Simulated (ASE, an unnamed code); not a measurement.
# Electronic structure of random rock-salt alloy of NbC and TiC (64 atoms), part 2 of 2

What does DFT give for random rock-salt alloy of NbC and TiC (64 atoms) as built?

unnamed code; Kohn-Sham DFT, r2SCAN, PAW (set soft_2), plane waves.

The cell: 28 Nb, 32 C and 4 Ti. The host structure and its lattice constant were typed by rule, without a check against the phase diagram.

So far: Set-up; Plane-wave single point.

### Step 2. Plane-wave single point (continued)

Electrostatic potential energy in the ac plane at fractional y = 0.496, with atoms of Nb and C and Ti within 0.2 Å of it. With pseudopotentials it is smooth inside the atoms' cores, unlike the true potential.

Values in eV, 13 rows by 16 columns, each cell a mean:
```
-49 -13  12  -8 -22  11   5 -33 -44 -10  13  -8 -17  12   4 -37
  5  13  15   9   6  14  16  10   8  14  17  11  10  15  16   9
-18  10   2 -38 -47  -9  14  -8 -20  11   8 -14 -17  -1  15  -3
-40   5  -2 -48 -58 -15  12 -19 -35   8   7 -17 -19  -4  14 -17
  8  15  14   1  -3  11  16  12  10  16  16   8   5  14  17  12
-35  -5  14   0  -5  15   6 -25 -33  -2  15   0  -8  14   9 -23
-64 -23   8 -30 -42   8  -4 -54 -63 -19  12 -26 -42   6   0 -50
-16   4  15   9   6  16  11 -10 -16   5  16  11   8  16  12  -8
  4  15  11 -10 -18   4  16  10   6  15  11 -12 -19   3  16   9
-46   5  -2 -52 -64 -22  11 -23 -46   3  -1 -53 -64 -22  10 -24
 -3  14   8 -23 -33  -4  15   3  -6  13   9 -22 -31  -3  15   5
 -2  10  16  12  10  16  14  -1  -6   8  16  12  10  16  15   3
-57 -18  11 -17 -35   8   0 -48 -60 -20  11 -22 -34   8   2 -45
```
Columns run along a (8.9 Å; values clipped at the 3rd and 97th percentile), rows up along c (8.9 Å). Atoms in or near the plane, at fractional coordinates: Nb at (0.00, 0.00), C at (0.25, 0.00), Nb at (0.25, 0.25), C at (0.00, 0.25), Nb at (0.00, 0.50), C at (0.25, 0.50), Nb at (0.25, 0.75), C at (0.00, 0.74), Nb at (0.50, 0.00), C at (0.75, 0.00), Nb at (0.75, 0.25), C at (0.50, 0.25), Nb at (0.50, 0.50), C at (0.75, 0.50) and more.

Mean Löwdin charges: C -0.72, Nb +0.74, Ti +0.94 e. The charge on C changes by +0.032 e for each Nb neighbour that takes the place of another kind, on average. Within 0.4 eV of the Fermi level the largest share is Nb d (55 % of the projected weight).

### Step 3. Distances and neighbours

These statistics describe the geometry on which the runs were made.

Density 7.47 g/cm³, 11.03 Å³ an atom.

g(r), total and by pair (bins of 0.2 Å):

| r (Å) | total | C-C | C-Nb | C-Ti | Nb-Nb | Nb-Ti | Ti-Ti |
| --- | --- | --- | --- | --- | --- | --- | --- |
| 2.10 | 0.76 | 0.00 | 1.52 | 1.39 | 0.00 | 0.00 | 0.00 |
| 2.30 | 4.56 | 0.00 | 9.10 | 9.25 | 0.00 | 0.00 | 0.00 |
| 2.50 | 0.00 | 0.00 | 0.00 | 0.00 | 0.00 | 0.00 | 0.00 |
| 2.70 | 0.00 | 0.00 | 0.00 | 0.00 | 0.00 | 0.00 | 0.00 |
| 2.90 | 0.00 | 0.00 | 0.00 | 0.00 | 0.00 | 0.00 | 0.00 |
| 3.10 | 5.13 | 10.22 | 0.00 | 0.00 | 10.23 | 10.92 | 6.95 |
| 3.30 | 0.18 | 0.42 | 0.00 | 0.00 | 0.34 | 0.24 | 0.00 |
| 3.50 | 0.00 | 0.00 | 0.00 | 0.00 | 0.00 | 0.00 | 0.00 |
| 3.70 | 0.02 | 0.00 | 0.04 | 0.00 | 0.00 | 0.00 | 0.00 |
| 3.90 | 2.34 | 0.00 | 4.68 | 4.72 | 0.00 | 0.00 | 0.00 |
| 4.10 | 0.00 | 0.00 | 0.00 | 0.00 | 0.00 | 0.00 | 0.00 |
| 4.30 | 0.04 | 0.11 | 0.00 | 0.00 | 0.04 | 0.00 | 1.83 |
| 4.50 | 1.29 | 2.55 | 0.00 | 0.00 | 2.71 | 2.02 | 5.26 |
| 4.70 | 0.00 | 0.00 | 0.00 | 0.00 | 0.00 | 0.00 | 0.00 |
| 4.90 | 3.40 | 0.00 | 6.83 | 6.44 | 0.00 | 0.00 | 0.00 |
| 5.10 | 0.86 | 0.00 | 1.66 | 2.08 | 0.00 | 0.00 | 0.00 |
| 5.30 | 0.11 | 0.34 | 0.00 | 0.00 | 0.10 | 0.17 | 0.00 |
| 5.50 | 3.43 | 6.72 | 0.00 | 0.00 | 6.91 | 7.58 | 2.37 |
| 5.70 | 0.00 | 0.00 | 0.00 | 0.00 | 0.00 | 0.00 | 0.00 |
| 5.90 | 0.00 | 0.00 | 0.00 | 0.00 | 0.00 | 0.00 | 0.00 |
| 6.10 | 0.00 | 0.00 | 0.00 | 0.00 | 0.00 | 0.00 | 0.00 |
| 6.30 | 1.33 | 2.66 | 0.00 | 0.00 | 2.67 | 2.54 | 3.54 |
| 6.50 | 0.00 | 0.00 | 0.01 | 0.00 | 0.00 | 0.00 | 0.00 |
| 6.70 | 2.95 | 0.00 | 5.90 | 5.91 | 0.00 | 0.00 | 0.00 |
| 6.90 | 0.15 | 0.37 | 0.00 | 0.00 | 0.25 | 0.26 | 0.00 |
| 7.10 | 1.97 | 3.88 | 0.00 | 0.00 | 3.97 | 4.20 | 2.83 |
| 7.30 | 1.40 | 0.00 | 2.80 | 2.75 | 0.00 | 0.00 | 0.00 |
| 7.50 | 0.54 | 0.00 | 1.06 | 1.11 | 0.00 | 0.00 | 0.00 |

Bonds by pair of elements; cutoffs follow the first minimum of g(r), held within bounds set by covalent radii, and pairs that aren't listed don't count as bonded:

| pair A-B | cutoff (Å) | bonds | mean length (Å) | spread (Å) | shortest (Å) | B about A | A about B |
| --- | --- | --- | --- | --- | --- | --- | --- |
| C-Nb | 2.81 | 168 | 2.23 | 0.025 | 2.15 | 5.25 | 6 |
| C-Ti | 2.76 | 24 | 2.23 | 0.025 | 2.18 | 0.75 | 6 |

How many atoms have how many bonded neighbours:

| element | mean | 6 |
| --- | --- | --- |
| C | 6 | 32 |
| Nb | 6 | 28 |
| Ti | 6 | 4 |

Bond angles (no mean is given where the spread exceeds 20°):

| angle | count | mean (°) | spread (°) |
| --- | --- | --- | --- |
| C-Nb-C | 420 | - | - |
| Nb-C-Nb | 368 | - | - |
| Nb-C-Ti | 104 | - | - |
| C-Ti-C | 60 | - | - |
| Ti-C-Ti | 8 | - | - |

For some of the pairs, g(r) has its first main peak near 3.15 Å (C-C), 2.23 Å (C-Nb), 2.23 Å (C-Ti), 3.15 Å (Nb-Nb) and 3.15 Å (Nb-Ti). By these cutoffs all C atoms have 6, all Nb atoms have 6 and all Ti atoms have 6 bonded neighbours.

The surroundings of C30, which bears the longest force, nearest first, numbered as they follow in the input and with coordinates relative to it.

| atom | x | y | z | distance (Å) | bonds | Löwdin charge (e) | Fx | Fy | Fz (eV/Å) |
| --- | --- | --- | --- | --- | --- | --- | --- | --- | --- |
| C30 | 0.00 | 0.00 | 0.00 | 0.00 | 6 | -0.74 | -0.96 | 0.48 | 0.57 |
| Nb29 | 2.17 | -0.01 | 0.03 | 2.17 | 6 | 0.74 | 0.28 | 0.49 | 0.16 |
| Nb25 | 0.00 | -0.02 | -2.18 | 2.18 | 6 | 0.75 | -0.52 | 0.09 | 0.22 |
| Nb11 | -0.05 | -2.21 | 0.06 | 2.21 | 6 | 0.73 | -0.04 | -0.29 | -0.08 |
| Ti27 | -0.01 | 2.24 | 0.03 | 2.24 | 6 | 0.94 | -0.50 | -0.36 | 0.21 |
| Nb17 | -0.01 | -0.01 | 2.24 | 2.24 | 6 | 0.73 | -0.50 | -0.03 | 0.14 |
| Ti61 | -2.26 | -0.02 | 0.06 | 2.26 | 6 | 0.95 | -0.03 | 0.46 | -0.16 |
| C26 | 2.15 | -0.02 | -2.19 | 3.06 | 6 | -0.68 | 0.69 | 0.36 | 0.05 |
| C28 | 2.17 | 2.22 | 0.03 | 3.10 | 6 | -0.75 | 0.34 | 0.12 | 0.14 |
| C32 | -0.07 | 2.23 | -2.17 | 3.11 | 6 | -0.73 | 0.50 | -0.21 | 0.31 |

The column of bonds counts only the pairs C-Nb within 2.81 Å, C-Ti within 2.76 Å; other neighbours, such as metal atoms beside each other in a compound, aren't counted, and periodic images can show an atom twice.

### Step 4. What came out

| Item | Value |
| --- | --- |
| free energy per atom | -2279.5942 eV/atom |
| density | 7.472 g/cm³ |
| pressure | 3.597 GPa |
| r.m.s. force component | 0.3247 eV/Å |
| wall time of the 1 DFT run | 81 s |

14 levels are partly filled, by over 2 % (on the run's k-points): no clear gap opens at this level. With the cutoffs above, all C atoms have 6, all Nb atoms have 6 and all Ti atoms have 6 bonded neighbours.

What to keep in mind: The geometry was built by rule, was displaced at random and isn't relaxed at this level: its force components are 0.32 eV/Å r.m.s. The pressure of 3.6 GPa belongs to a cell and atoms that aren't relaxed at this level.

Measured cost of this study's runs, whether or not they are used above (TiNb7C8, 64 atoms), on shared hosts:

| program | run | level | k-mesh | cutoff | hardware | wall time |
| --- | --- | --- | --- | --- | --- | --- |
| ASE | building the cell | – | – | – | 1 thread of Intel Xeon at 2.80GHz (Skylake/Cascade Lake) | 0.71 s |
| unnamed code | SCF and DOS | r2SCAN | 2×2×2 | 500 eV | 8 threads of Arm Neoverse V2 | 81 s |

[Logs are printed without paths, hosts, clocks, repeated set-up lines and the standing remarks that a program may print on its own settings, such as how far it seeks lower states.]

[Hosts, paths, dates, database ids (printed as entryN), source tags and the programs' standing remarks are cut or masked in the printed files.]
